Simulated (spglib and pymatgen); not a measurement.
**Dy3(CoGe2)2: a form to analyse**

```
CELL_PARAMETERS angstrom
      5.24951    -2.08792     0.00000
      5.24951     2.08792     0.00000
     -2.44340     0.00000     7.63597
ATOMIC_POSITIONS crystal
  Dy 0.62509 0.62509 0.69151
  Dy 0.37491 0.37491 0.30849
  Dy 0.00000 0.00000 0.00000
  Co 0.68463 0.68463 0.36162
  Co 0.31537 0.31537 0.63838
  Ge 0.90196 0.90196 0.59725
  Ge 0.09804 0.09804 0.40275
  Ge 0.28962 0.28962 0.92050
  Ge 0.71038 0.71038 0.07950
```

Write the same structure as an XYZ file.


```xyz
9
Lattice="5.2495 -2.0879 0.0000 5.2495 2.0879 0.0000 -2.4434 0.0000 7.6360" Properties=species:S:1:pos:R:3 pbc="T T T"
Dy     4.8732     0.0000     5.2803
Dy     3.1824     0.0000     2.3556
Dy     0.0000     0.0000     0.0000
Co     6.3044     0.0000     2.7613
Co     1.7513     0.0000     4.8747
Ge     8.0104     0.0000     4.5606
Ge     0.0452     0.0000     3.0754
Ge     0.7916     0.0000     7.0289
Ge     7.2641     0.0000     0.6071
```

Structure: Materials Project mp-1079307, relaxed with DFT. Worked out with spglib and pymatgen to 0.01 Å.
